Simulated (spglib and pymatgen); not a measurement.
## ScIn structure problem

A powder of ScIn is tetragonal.

Simulated powder pattern, Cu Kα, λ = 1.54184 Å (kinematic, ideal powder, no thermal factors, no anomalous dispersion; the 18 strongest lines at most, above 1 %, up to 2θ = 90°):

```tsv
2θ (°)	I/Imax (%)
20.28	18
27.93	17
34.76	100
39.91	34
41.22	15
45.16	9.7
50.53	7.0
57.71	11
58.72	20
61.82	3.9
65.31	3.3
69.16	24
70.98	11
73.36	10
77.91	2.0
80.22	3.7
86.08	3.4
89.51	1.5
```

**Question.** What lattice and cell parameters give these lines?

**Answer.** Centring P, a = 3.1949 Å, b = 3.1949 Å, c = 4.3797 Å, α = 90.00°, β = 90.00°, γ = 90.00°. Lines: 20.28° (001), 27.93° (100), 34.76° (101), 39.91° (110), 41.22° (002), 45.16° (111), 50.53° (102), 57.71° (200), 58.72° (112), 61.82° (201), 65.31° (210), 69.16° (211), 70.98° (103), 73.36° (202), 77.91° (113), 80.22° (212), 86.08° (220), 89.51° (004). The structure behind the pattern has space group P4/mmm (No. 123); the lines alone need not fix it.

The structure is the DFT-relaxed one (GGA, GGA+U or r2SCAN) of Materials Project entry mp-1207100. Worked out with spglib and pymatgen to 0.01 Å.
